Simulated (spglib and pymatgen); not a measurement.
BaWN3 structure problem

Space group C2/m (No. 12); a = 13.914 Å, b = 3.934 Å, c = 6.574 Å, α = γ = 90.00°, β = 105.16°

```csv
atom,site,symmetry,x,y,z
Ba,4i,m,0.1059,0.5000,0.3144
W,4i,m,0.3395,0.5000,0.1206
N,4i,m,0.1458,0.0000,0.5980
N,4i,m,0.0335,0.0000,0.9448
N,4i,m,0.3094,0.0000,0.0230
```

Q: List the strongest reflections for Cu Kα radiation (λ = 1.54184 Å).

A: Simulated powder pattern, Cu Kα, λ = 1.54184 Å (kinematic, ideal powder, no thermal factors, no anomalous dispersion; the 30 strongest lines at most, above 1 %, up to 2θ = 90°):

```json
[
 {"2θ (°)": "13.19", "d (Å)": "6.715", "I/Imax (%)": "7.5", "hkl": "(200)"},
 {"2θ (°)": "13.96", "d (Å)": "6.345", "I/Imax (%)": "28", "hkl": "(001)"},
 {"2θ (°)": "16.52", "d (Å)": "5.365", "I/Imax (%)": "9.9", "hkl": "(-2 0 1)"},
 {"2θ (°)": "26.55", "d (Å)": "3.357", "I/Imax (%)": "36", "hkl": "(400)"},
 {"2θ (°)": "26.59", "d (Å)": "3.352", "I/Imax (%)": "13", "hkl": "(-4 0 1)"},
 {"2θ (°)": "27.78", "d (Å)": "3.211", "I/Imax (%)": "45", "hkl": "(-2 0 2)"},
 {"2θ (°)": "28.38", "d (Å)": "3.145", "I/Imax (%)": "100", "hkl": "(111)"},
 {"2θ (°)": "30.24", "d (Å)": "2.955", "I/Imax (%)": "13", "hkl": "(310)"},
 {"2θ (°)": "31.10", "d (Å)": "2.876", "I/Imax (%)": "56", "hkl": "(-3 1 1)"},
 {"2θ (°)": "33.30", "d (Å)": "2.691", "I/Imax (%)": "11", "hkl": "(401)"},
 {"2θ (°)": "33.40", "d (Å)": "2.683", "I/Imax (%)": "10", "hkl": "(-4 0 2)"},
 {"2θ (°)": "34.27", "d (Å)": "2.616", "I/Imax (%)": "17", "hkl": "(202)"},
 {"2θ (°)": "38.38", "d (Å)": "2.345", "I/Imax (%)": "15", "hkl": "(112)"},
 {"2θ (°)": "40.06", "d (Å)": "2.251", "I/Imax (%)": "7.9", "hkl": "(-5 1 1)"},
 {"2θ (°)": "40.67", "d (Å)": "2.218", "I/Imax (%)": "14", "hkl": "(510)"},
 {"2θ (°)": "46.14", "d (Å)": "1.967", "I/Imax (%)": "18", "hkl": "(020)"},
 {"2θ (°)": "46.18", "d (Å)": "1.966", "I/Imax (%)": "7.3", "hkl": "(511)"},
 {"2θ (°)": "46.41", "d (Å)": "1.956", "I/Imax (%)": "7.7", "hkl": "(601)"},
 {"2θ (°)": "47.72", "d (Å)": "1.906", "I/Imax (%)": "18", "hkl": "(-1 1 3)"},
 {"2θ (°)": "48.38", "d (Å)": "1.881", "I/Imax (%)": "9.3", "hkl": "(203)"},
 {"2θ (°)": "48.41", "d (Å)": "1.880", "I/Imax (%)": "9.7", "hkl": "(-3 1 3)"},
 {"2θ (°)": "52.62", "d (Å)": "1.739", "I/Imax (%)": "9.5", "hkl": "(-8 0 1)"},
 {"2θ (°)": "52.97", "d (Å)": "1.729", "I/Imax (%)": "8.0", "hkl": "(-5 1 3)"},
 {"2θ (°)": "54.03", "d (Å)": "1.697", "I/Imax (%)": "10", "hkl": "(420)"},
 {"2θ (°)": "54.24", "d (Å)": "1.691", "I/Imax (%)": "8.6", "hkl": "(-7 1 2)"},
 {"2θ (°)": "54.72", "d (Å)": "1.677", "I/Imax (%)": "14", "hkl": "(-2 2 2)"},
 {"2θ (°)": "55.43", "d (Å)": "1.658", "I/Imax (%)": "9.4", "hkl": "(512)"},
 {"2θ (°)": "58.72", "d (Å)": "1.572", "I/Imax (%)": "7.6", "hkl": "(222)"},
 {"2θ (°)": "67.08", "d (Å)": "1.395", "I/Imax (%)": "9.1", "hkl": "(910)"},
 {"2θ (°)": "72.31", "d (Å)": "1.307", "I/Imax (%)": "8.3", "hkl": "(314)"}
]
```

Structure: Materials Project mp-989636, relaxed with DFT. Worked out with spglib and pymatgen to 0.01 Å.
